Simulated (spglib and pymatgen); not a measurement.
Space group I4mm (No. 107); a = 4.4604 Å, b = 4.4604 Å, c = 10.5214 Å, α = 90.00°, β = 90.00°, γ = 90.00°

| atom | site | symmetry | x | y | z |
|---|---|---|---|---|---|
| Nd | 2a | 4mm | 0.0000 | 0.0000 | 0.9983 |
| Ga | 2a | 4mm | 0.0000 | 0.0000 | 0.3826 |
| Ga | 4b | 2mm. | 0.0000 | 0.5000 | 0.2488 |
| Ag | 2a | 4mm | 0.0000 | 0.0000 | 0.6216 |

Compute the powder pattern for Cu Kα radiation (λ = 1.54184 Å).

Simulated powder pattern, Cu Kα, λ = 1.54184 Å (kinematic, ideal powder, no thermal factors, no anomalous dispersion; the 30 strongest lines at most, above 1 %, up to 2θ = 90°):

```csv
2θ (°),d (Å),I/Imax (%),hkl
16.85,5.261,2.2,(002)
21.64,4.107,3.0,(101)
28.30,3.154,27,(110)
32.48,2.757,79,(103)
33.12,2.705,100,(112)
34.09,2.630,2.9,(004)
40.45,2.230,71,(200)
44.87,2.020,16,(114)
47.79,1.903,33,(105)
52.80,1.734,39,(213)
53.90,1.701,3.2,(204)
58.53,1.577,23,(220)
60.40,1.533,13,(116)
64.35,1.448,26,(215)
66.26,1.411,4.6,(310)
68.55,1.369,8.7,(303)
68.92,1.362,23,(312)
69.50,1.353,1.5,(224)
71.77,1.315,6.0,(008)
76.66,1.243,5.9,(314)
78.82,1.214,7.3,(305)
78.85,1.214,2.6,(118)
82.72,1.167,10,(323)
85.77,1.133,15,(208)
87.47,1.115,7.4,(400)
89.08,1.099,8.8,(316)
```

The structure is the DFT-relaxed one (GGA, GGA+U or r2SCAN) of Materials Project entry mp-1220217. Analysis: spglib and pymatgen, 0.01 Å.
